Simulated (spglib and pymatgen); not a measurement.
Hf6CoBi2 in P-62m

Space group P-62m (No. 189); a = 7.803 Å, b = 7.803 Å, c = 3.614 Å, α = 90.00°, β = 90.00°, γ = 120.00°

| atom | site | symmetry | x | y | z |
|---|---|---|---|---|---|
| Hf | 3g | m2m | 0.3886 | 0.3886 | 0.5000 |
| Hf | 3f | m2m | 0.0000 | 0.2334 | 0.0000 |
| Co | 1b | -62m | 0.0000 | 0.0000 | 0.5000 |
| Bi | 2c | -6.. | 0.3333 | 0.6667 | 0.0000 |

Do the factor-group analysis of the Γ-point phonons.

Point group -6m2, 9 atoms in the primitive cell, 27 modes. Γ = 2A1' + 2A2' + 7E' + A1'' + 4A2'' + 2E''. Acoustic: E' + A2''. IR active: 6E' + 3A2''. Raman active: 2A1' + 6E' + 2E''. Silent: 2A2' + A1''. (Labels as in phonopy's character tables, standard setting.)

The structure is the DFT-relaxed one (GGA, GGA+U or r2SCAN) of Materials Project entry mp-31383. Analysis: spglib and pymatgen, 0.01 Å.
